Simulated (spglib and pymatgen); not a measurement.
HfNi$_{2}$ in Fd-3m

Space group Fd-3m, origin choice 1 (No. 227); a = 6.8523 Å, b = 6.8523 Å, c = 6.8523 Å, α = 90.00°, β = 90.00°, γ = 90.00°

| atom | site | symmetry | x | y | z |
|---|---|---|---|---|---|
| Hf | 8b | -43m | 0.5000 | 0.5000 | 0.5000 |
| Ni | 16c | .-3m | 0.1250 | 0.1250 | 0.1250 |

Generate every atomic position in the conventional cell.

24 atoms, in fractional coordinates:

```csv
atom,x,y,z
Hf,0.0000,0.0000,0.5000
Hf,0.0000,0.5000,0.0000
Hf,0.2500,0.2500,0.7500
Hf,0.2500,0.7500,0.2500
Hf,0.5000,0.0000,0.0000
Hf,0.5000,0.5000,0.5000
Hf,0.7500,0.2500,0.2500
Hf,0.7500,0.7500,0.7500
Ni,0.1250,0.1250,0.1250
Ni,0.1250,0.3750,0.3750
Ni,0.1250,0.6250,0.6250
Ni,0.1250,0.8750,0.8750
Ni,0.3750,0.1250,0.3750
Ni,0.3750,0.3750,0.1250
Ni,0.3750,0.6250,0.8750
Ni,0.3750,0.8750,0.6250
Ni,0.6250,0.1250,0.6250
Ni,0.6250,0.3750,0.8750
Ni,0.6250,0.6250,0.1250
Ni,0.6250,0.8750,0.3750
Ni,0.8750,0.1250,0.8750
Ni,0.8750,0.3750,0.6250
Ni,0.8750,0.6250,0.3750
Ni,0.8750,0.8750,0.1250
```

Structure: Materials Project mp-30708, relaxed with DFT. Worked out with spglib and pymatgen to 0.01 Å.
